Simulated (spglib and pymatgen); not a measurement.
Zr(Fe₂P)₂ in P4₂/mnm

Space group P4₂/mnm (No. 136); a = 6.887 Å, b = 6.887 Å, c = 3.635 Å, α = 90.00°, β = 90.00°, γ = 90.00°

```tsv
atom	site	symmetry	x	y	z
Zr	2b	m.mm	0.0000	0.0000	0.5000
Fe	8i	m..	0.0865	0.3418	0.0000
P	4g	m.2m	0.2830	0.2830	0.5000
```

### Question
Decompose the zone-centre vibrations into irreducible representations and say which are IR or Raman active.

### Answer
Point group 4/mmm, 14 atoms in the primitive cell, 42 modes. Γ = 3A1g + 3A2g + 3B1g + 3B2g + 3Eg + A1u + 3A2u + 3B1u + B2u + 8Eu. Acoustic: A2u + Eu. IR active: 2A2u + 7Eu. Raman active: 3A1g + 3B1g + 3B2g + 3Eg. Silent: 3A2g + A1u + 3B1u + B2u. (Labels as in phonopy's character tables, standard setting.)

Structure: Materials Project mp-1105063, relaxed with DFT. (spglib and pymatgen; tolerance 0.01 Å.)
